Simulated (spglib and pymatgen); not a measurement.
CuH$_{6}$(SeO$_{4}$)$_{2}$ in P2₁/c

```cif
data_H12Cu2O16Se4
_chemical_formula_sum 'Cu2 H12 Se4 O16'
_space_group_name_H-M_alt 'P21/c'
_space_group_IT_number 14
_space_group_name_Hall '-P 2ybc'
_cell_length_a 6.40565
_cell_length_b 6.33373
_cell_length_c 9.18942
_cell_angle_alpha 90.000
_cell_angle_beta 91.256
_cell_angle_gamma 90.000
loop_
_atom_site_label
_atom_site_type_symbol
_atom_site_symmetry_multiplicity
_atom_site_Wyckoff_symbol
_atom_site_fract_x
_atom_site_fract_y
_atom_site_fract_z
_atom_site_occupancy
Cu1 Cu 2 a 0.00000 0.00000 0.00000 1
H1 H 4 e 0.57010 0.21840 0.16060 1
H2 H 4 e 0.35820 0.70860 0.06890 1
H3 H 4 e 0.77350 0.43240 0.04140 1
Se1 Se 4 e 0.23210 0.27310 0.24310 1
O1 O 4 e 0.71720 0.28920 0.02570 1
O2 O 4 e 0.09540 0.04690 0.20080 1
O3 O 4 e 0.20130 0.27900 0.42820 1
O4 O 4 e 0.49540 0.16570 0.25090 1
```

**Question.** Decompose the zone-centre vibrations into irreducible representations and say which are IR or Raman active.

**Answer.** Point group 2/m, 34 atoms in the primitive cell, 102 modes. Γ = 24Ag + 24Bg + 27Au + 27Bu. Acoustic: Au + 2Bu. IR active: 26Au + 25Bu. Raman active: 24Ag + 24Bg. Silent: none. (Labels as in phonopy's character tables, standard setting.)

**Question.** Which tensor components does the point group allow?

**Answer.** 
| Quantity | Value |
|---|---|
| Point group | 2/m |
| Centre of inversion | yes |
| Chiral (Sohncke) group | no |
| Spontaneous polarisation | forbidden |
| Dielectric tensor | 4 independent; non-zero ε11, ε22, ε33, ε13 |
| Piezoelectric tensor | all zero |
| Elastic tensor | 13 independent; non-zero C11, C12, C13, C15, C22, C23, C25, C33, C35, C44, C46, C55, C66 |

(Cartesian frame: b along y, a along x; Voigt indices.)

The structure is the DFT-relaxed one (GGA, GGA+U or r2SCAN) of Materials Project entry mp-733650. By spglib and pymatgen, symprec 0.01 Å.
